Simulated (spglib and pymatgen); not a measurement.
Simulated powder pattern, Fe Kα, λ = 1.93735 Å (kinematic, ideal powder, no thermal factors, no anomalous dispersion; the 14 strongest lines at most, above 1 %, up to 2θ = 90°):

| 2θ (°) | I/Imax (%) |
|---|---|
| 23.38 | 21 |
| 32.33 | 18 |
| 38.64 | 50 |
| 38.65 | 100 |
| 45.65 | 26 |
| 51.25 | 14 |
| 55.80 | 28 |
| 61.30 | 8.8 |
| 61.31 | 16 |
| 69.94 | 19 |
| 69.95 | 19 |
| 74.87 | 15 |
| 82.89 | 19 |
| 87.58 | 8.1 |

To which candidate does the pattern belong?
A. Ba3TbIrRuO9, P6₃mc (No. 186), a = b = 5.9610 Å, c = 14.7757 Å, α = β = 90.00°, γ = 120.00°
B. Ba3ZnIrRuO9, P-3m1 (No. 164), a = b = 5.8542 Å, c = 14.3476 Å, α = β = 90.00°, γ = 120.00°
C. Ba3TmIrRuO9, P6₃mc (No. 186), a = b = 5.9264 Å, c = 14.6104 Å, α = β = 90.00°, γ = 120.00°
D. Ba3PrIrRuO9, P6₃mc (No. 186), a = b = 6.0328 Å, c = 15.0076 Å, α = β = 90.00°, γ = 120.00°

B, Ba3ZnIrRuO9, P-3m1 (No. 164), a = b = 5.8542 Å, c = 14.3476 Å, α = β = 90.00°, γ = 120.00°

Other candidates: Ba3TbIrRuO9, DFT-relaxed, Materials Project mp-1228219; Ba3PrIrRuO9, DFT-relaxed, Materials Project mp-1228216; Ba3TmIrRuO9, DFT-relaxed, Materials Project mp-1227963.

Structure: Materials Project mp-1228233, relaxed with DFT. Analysis: spglib and pymatgen, 0.01 Å.
